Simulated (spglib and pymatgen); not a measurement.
**Ta$_{2}$Te$_{3}$: a form to analyse**

```cif
data_Ta4Te6
_chemical_formula_sum 'Ta4 Te6'
_space_group_name_H-M_alt 'P 1'
_space_group_IT_number 1
_cell_length_a 7.81898
_cell_length_b 7.81898
_cell_length_c 12.40141
_cell_angle_alpha 122.904
_cell_angle_beta 122.904
_cell_angle_gamma 26.136
loop_
_space_group_symop_operation_xyz
  'x, y, z'
loop_
_atom_site_label
_atom_site_type_symbol
_atom_site_fract_x
_atom_site_fract_y
_atom_site_fract_z
_atom_site_occupancy
Ta1 Ta 0.58373 0.58373 0.14546 1
Ta2 Ta 0.41627 0.41627 0.85454 1
Ta3 Ta 0.77586 0.77586 0.61293 1
Ta4 Ta 0.22414 0.22414 0.38707 1
Te1 Te 0.57290 0.57290 0.36286 1
Te2 Te 0.42710 0.42710 0.63714 1
Te3 Te 0.80306 0.80306 0.28564 1
Te4 Te 0.19694 0.19694 0.71436 1
Te5 Te 0.90290 0.90290 0.03020 1
Te6 Te 0.09710 0.09710 0.96980 1
```

Task: What is the symmetry of this crystal? Give space group, standard cell and sites.

Result: Monoclinic, point group 2/m, Pearson symbol mS20; the primitive cell holds 10 atoms. Sites, in one of the equivalent choices of origin:

Space group C2/m (No. 12); a = 15.2330 Å, b = 3.5358 Å, c = 12.4014 Å, α = γ = 90.00°, β = 123.89°

```
atom  site  symmetry       x       y       z
----  ----  --------  ------  ------  ------
Ta      4i         m  0.0837  0.5000  0.1455
Ta      4i         m  0.2241  0.0000  0.3871
Te      4i         m  0.0729  0.5000  0.3629
Te      4i         m  0.1969  0.0000  0.7144
Te      4i         m  0.4029  0.5000  0.0302
```

Structure: Materials Project mp-542634, relaxed with DFT. Analysis: spglib and pymatgen, 0.01 Å.
